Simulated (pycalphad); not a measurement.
Effect of Li content in Al-Cu-Li

CALPHAD calculation (pycalphad, COST 507 light-alloy database (1999)), 1 atm. These are 1990s assessments: newer ones move some temperatures and phases. Phase fractions are per mole of atoms. Diffusion is slow at the low end, where real alloys seldom reach equilibrium.

```json
[
 {"alloy": "Al-1.38Cu-0.37Li (at.%)", "liquidus (K)": "…", "first solid": "FCC_A1", "solidus (K)": "…", "phases at 425 K": "…"},
 {"alloy": "Al-1.38Cu-1.47Li (at.%)", "liquidus (K)": "926", "first solid": "FCC_A1", "solidus (K)": "850", "phases at 425 K": "FCC_A1 0.95, ALCULI_T1 0.05, ALCULI_TB under 0.01"},
 {"alloy": "Al-1.38Cu-2.94Li (at.%)", "liquidus (K)": "925", "first solid": "FCC_A1", "solidus (K)": "840", "phases at 425 K": "FCC_A1 0.92, ALCULI_T2 0.05, ALCULI_T1 0.03"},
 {"alloy": "Al-1.38Cu-5.88Li (at.%)", "liquidus (K)": "923", "first solid": "FCC_A1", "solidus (K)": "820", "phases at 425 K": "FCC_A1 0.86, ALCULI_T2 0.13, ALLI 0.01"}
]
```

What belongs in the gaps?


- Al-1.38Cu-0.37Li (at.%), liquidus (K): 925
- Al-1.38Cu-0.37Li (at.%), solidus (K): 857
- Al-1.38Cu-0.37Li (at.%), phases at 425 K: FCC_A1 0.96, ALCULI_TB 0.04

Database names, with the compositions (at.%) that they take in these runs: ALCULI_TB: Al 60 Cu 32 Li 8; ALCULI_T1: Al 50 Cu 25 Li 25; ALCULI_T2: Al 57 Li 32 Cu 11; ALLI: Al 53 Li 47. FCC_A1 is fcc.
